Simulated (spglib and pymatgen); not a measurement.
Space group P2/m (No. 10); a = 7.452 Å, b = 4.361 Å, c = 7.711 Å, α = γ = 90.00°, β = 107.89°

```json
[
 {"atom": "Ca", "site": "1g", "symmetry": "2/m", "x": "0.5000", "y": "0.0000", "z": "0.5000"},
 {"atom": "Tm", "site": "1a", "symmetry": "2/m", "x": "0.0000", "y": "0.0000", "z": "0.0000"},
 {"atom": "Tm", "site": "1e", "symmetry": "2/m", "x": "0.5000", "y": "0.5000", "z": "0.0000"},
 {"atom": "Te", "site": "2n", "symmetry": "m", "x": "0.2385", "y": "0.5000", "z": "0.2410"},
 {"atom": "Te", "site": "2m", "symmetry": "m", "x": "0.7451", "y": "0.0000", "z": "0.2345"}
]
```

### Question
Expand the sites to the full conventional cell.

### Answer
7 atoms, in fractional coordinates:

| atom | x | y | z |
|---|---|---|---|
| Ca | 0.5000 | 0.0000 | 0.5000 |
| Tm | 0.0000 | 0.0000 | 0.0000 |
| Tm | 0.5000 | 0.5000 | 0.0000 |
| Te | 0.2385 | 0.5000 | 0.2410 |
| Te | 0.7615 | 0.5000 | 0.7590 |
| Te | 0.2549 | 0.0000 | 0.7655 |
| Te | 0.7451 | 0.0000 | 0.2345 |

The structure is the DFT-relaxed one (GGA, GGA+U or r2SCAN) of Materials Project entry mp-1227395. (spglib and pymatgen; tolerance 0.01 Å.)
